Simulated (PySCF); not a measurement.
Gas-phase reaction: GaH3 + N2 = GaNH2 + NH

Computed with PySCF and rigid-rotor harmonic-oscillator thermochemistry at 1 bar. † marks an energy on the PBE0/def2-TZVP geometry and frequencies. CCSD(T) freezes the core. Open shells (unrestricted): NH (multiplicity 3); the rest are closed-shell singlets. Ga: all electrons, no relativistic terms. GaH3, GaNH2: computed as isolated molecules; such fragments, hydroxides, amides, oligomers or adducts are transient or little studied in the gas. CCSD(T) isn't extrapolated to the basis-set limit; its ΔH°(298 K) is 332.6 kJ in def2-SVP and 316.4 kJ in def2-TZVPP. The harmonic model lacks anharmonicity and excited electronic states, which grow with temperature; levels with a mode under 35 cm⁻¹ are left out.

ΔH° and ΔS° at 298 K: BLYP/def2-TZVP† 300 kJ, 23 J/K; CCSD(T)/def2-SVP† 333 kJ, 23 J/K; CCSD(T)/def2-TZVPP† 316 kJ, 23 J/K.

Task: With the heat capacities included, give log10 K (1 bar) at 500, 800, 1200, 1400, 2000 K from BLYP/def2-TZVP†, CCSD(T)/def2-SVP†, CCSD(T)/def2-TZVPP†.

Result: 
| T (K) | BLYP/def2-TZVP† | CCSD(T)/def2-SVP† | CCSD(T)/def2-TZVPP† |
|---|---|---|---|
| 500 | -30.2 | -33.5 | -31.8 |
| 800 | -18.4 | -20.5 | -19.4 |
| 1200 | -11.8 | -13.2 | -12.5 |
| 1400 | -10.0 | -11.2 | -10.5 |
| 2000 | -6.6 | -7.5 | -7.0 |
